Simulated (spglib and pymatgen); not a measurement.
CuAgF3 in R-3c

Space group R-3c, hexagonal axes (No. 167); a = b = 5.591 Å, c = 13.408 Å, α = β = 90.00°, γ = 120.00°

| atom | site | symmetry | x | y | z |
|---|---|---|---|---|---|
| Cu | 6b | -3. | 0.0000 | 0.0000 | 0.0000 |
| Ag | 6a | 32 | 0.0000 | 0.0000 | 0.2500 |
| F | 18e | .2 | 0.5680 | 0.5680 | 0.2500 |

Describe the stacking of atomic layers parallel to (001) and the surface mesh of an ideal cut.

Surface mesh 5.591 Å × 5.591 Å, angle 120.0°, area 27.07 Å². The stacking repeats (up to a lateral shift) every 4.469 Å. Layers (atoms within 0.1 Å grouped), per mesh:

```csv
layer,height (Å),atoms,formal charge,gap to next (Å)
1,0.00,Ag F3,-2,1.12
2,1.12,Cu,+2,1.12
3,2.23,Ag F3,-2,1.12
4,3.35,Cu,+2,1.12
```

With formal charges Cu +2, Ag +1, F -1: every repeat unit of whole layers carries a dipole, Tasker type III (polar); the ideal cut needs charge compensation.

Structure: Materials Project mp-998422, relaxed with DFT. Analysis: spglib and pymatgen, 0.01 Å.
